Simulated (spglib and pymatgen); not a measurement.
Space group Cmcm (No. 63); a = 4.4664 Å, b = 11.2531 Å, c = 8.2660 Å, α = β = γ = 90.00°

```
atom  site  symmetry       x       y       z
----  ----  --------  ------  ------  ------
Sr      4c       m2m  0.0000  0.4355  0.2500
Tl      8f       m..  0.0000  0.1472  0.0513
Pd      4c       m2m  0.0000  0.7188  0.2500
```

All Sr atoms are moved by 0.15 Å along [110], the rest is kept.

### Question
What space group results, and how do the sites split?

### Answer
Monoclinic, point group m (order 2, from 8), Pearson symbol mP8. Geometry alone; nothing is said of energy. Sites in one of the equivalent settings:

Space group Pm (No. 6); a = 4.466 Å, b = 8.266 Å, c = 6.054 Å, α = γ = 90.00°, β = 111.65°

| atom | site | symmetry | x | y | z |
|---|---|---|---|---|---|
| Sr | 1a | m | 0.4355 | 0.0000 | 0.8957 |
| Sr | 1b | m | 0.5645 | 0.5000 | 0.1538 |
| Tl | 2c | 1 | 0.1472 | 0.1987 | 0.2943 |
| Tl | 2c | 1 | 0.8528 | 0.3013 | 0.7057 |
| Pd | 1b | m | 0.2812 | 0.5000 | 0.5624 |
| Pd | 1a | m | 0.7188 | 0.0000 | 0.4376 |

Coordinates from mp-1079862 of the Materials Project (computed, not measured). Analysis: spglib and pymatgen, 0.01 Å.
